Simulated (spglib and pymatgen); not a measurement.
## Cs₂MnF₆ in Fm-3m

Space group Fm-3m (No. 225); a = b = c = 8.908 Å, α = β = γ = 90.00°

```csv
atom,site,symmetry,x,y,z
Cs,8c,-43m,0.2500,0.2500,0.2500
Mn,4a,m-3m,0.0000,0.0000,0.0000
F,24e,4m.m,0.0000,0.0000,0.2041
```

Decompose the zone-centre vibrations into irreducible representations and say which are IR or Raman active.

Point group m-3m, 9 atoms in the primitive cell, 27 modes. Γ = A1g + Eg + T1g + 2T2g + 4T1u + T2u. Acoustic: T1u. IR active: 3T1u. Raman active: A1g + Eg + 2T2g. Silent: T1g + T2u. (Labels as in phonopy's character tables, standard setting.)

Structure: Materials Project mp-557912, relaxed with DFT. Analysis: spglib and pymatgen, 0.01 Å.
